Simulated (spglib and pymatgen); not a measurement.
## K2Os(Cl2O)2 in I4/mmm

Space group I4/mmm (No. 139); a = 7.226 Å, b = 7.226 Å, c = 8.788 Å, α = 90.00°, β = 90.00°, γ = 90.00°

```tsv
atom	site	symmetry	x	y	z
K	4d	-4m2	0.0000	0.5000	0.2500
Os	2a	4/mmm	0.0000	0.0000	0.0000
Cl	8h	m.2m	0.2365	0.2365	0.0000
O	4e	4mm	0.0000	0.0000	0.1999
```

In the conventional cell, repeated periodically, the O atom at (0.0000, 0.0000, 0.1999) of the first cell is replaced by Sc; no atom relaxes.

Q: What space group results, and how do the sites split?

A: Tetragonal, point group 4mm (order 8, from 16), Pearson symbol tP18. Sites in one of the equivalent settings:

Space group P4mm (No. 99); a = b = 7.226 Å, c = 8.788 Å, α = β = γ = 90.00°

```
atom  site  symmetry       x       y       z
----  ----  --------  ------  ------  ------
K       2c      2mm.  0.0000  0.5000  0.2500
Os      1a       4mm  0.0000  0.0000  0.0000
Cl      4d       ..m  0.2635  0.2635  0.5000
Cl      4d       ..m  0.2365  0.2365  0.0000
O       1a       4mm  0.0000  0.0000  0.8001
Sc      1a       4mm  0.0000  0.0000  0.1999
K       2c      2mm.  0.0000  0.5000  0.7500
Os      1b       4mm  0.5000  0.5000  0.5000
O       1b       4mm  0.5000  0.5000  0.3001
O       1b       4mm  0.5000  0.5000  0.6999
```

Coordinates from mp-23097 of the Materials Project (computed, not measured). Worked out with spglib and pymatgen to 0.01 Å.
